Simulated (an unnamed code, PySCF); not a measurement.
Reaction (SMILES): [Br][Ge]([Br])([Br])[Br] [tetrabromogermane] → [Br][Ge]([Br])[Br] + Br atom (the Br-Ge bond at the site shown breaks; other sites are not compared here)
Each molecule is optimised on its own at B3LYP-D3(BJ)/def2-TZVP (unnamed code). Frequencies are from the unnamed code.

Quantity: bond dissociation energy (enthalpy at 298 K, with B3LYP-D3(BJ) rigid-rotor harmonic-oscillator terms), in eV. Cores are frozen in the correlated levels unless marked. Open shells are spin-unrestricted. No spin-orbit coupling. Frozen are the shells of the preceding noble gas and the d and f shells that filled before the atom's block. No relativistic terms. CBS(X,Y): correlation extrapolated as X^-3; Hartree-Fock from the larger set.

CCSD(T)/CBS(cc-pVTZ,cc-pVQZ) (unnamed code) gives 3.46 eV.

Question: Another calculation gave 3.22 eV. Which level was it?
A) HF/def2-TZVPD (PySCF)
B) B3LYP/def2-TZVPD (unnamed code)
C) PBE0/def2-TZVPD (unnamed code)
D) PBE-QIDH/def2-TZVPD (unnamed code)

Answer: C, PBE0/def2-TZVPD (unnamed code). The others give 3.44 (PBE-QIDH), 2.92 (B3LYP), 2.32 (HF) eV.
